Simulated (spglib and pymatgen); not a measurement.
Space group P6₃mc (No. 186); a = b = 5.863 Å, c = 14.460 Å, α = β = 90.00°, γ = 120.00°

| atom | site | symmetry | x | y | z |
|---|---|---|---|---|---|
| Ba | 2b | 3m. | 0.3333 | 0.6667 | 0.0858 |
| Ba | 2b | 3m. | 0.3333 | 0.6667 | 0.4053 |
| Ba | 2a | 3m. | 0.0000 | 0.0000 | 0.2534 |
| Fe | 2a | 3m. | 0.0000 | 0.0000 | 0.4916 |
| Fe | 2b | 3m. | 0.6667 | 0.3333 | 0.3551 |
| Te | 2b | 3m. | 0.6667 | 0.3333 | 0.1590 |
| O | 6c | .m. | 0.5167 | 0.0334 | 0.2451 |
| O | 6c | .m. | 0.3445 | 0.1723 | 0.0845 |
| O | 6c | .m. | 0.3310 | 0.1655 | 0.4203 |

Primitive lattice vectors (Å):
```
 5.8633   0.0000   0.0000
-2.9316   5.0777   0.0000
 0.0000   0.0000  14.4601
```

Q: Give the reciprocal lattice vectors (with 2π) and the volume of the Brillouin zone.

A: rows in 1/Å:
```
1.0716  0.6187  0.0000
0.0000  1.2374  0.0000
0.0000  0.0000  0.4345
```

Zone volume 0.5762 Å⁻³.

Q: Reduce the Γ-centred 12×12×4 Monkhorst–Pack mesh by symmetry and time reversal: how many points are left?

A: 57 of 576.

Coordinates from mp-1228445 of the Materials Project (computed, not measured). Worked out with spglib and pymatgen to 0.01 Å.
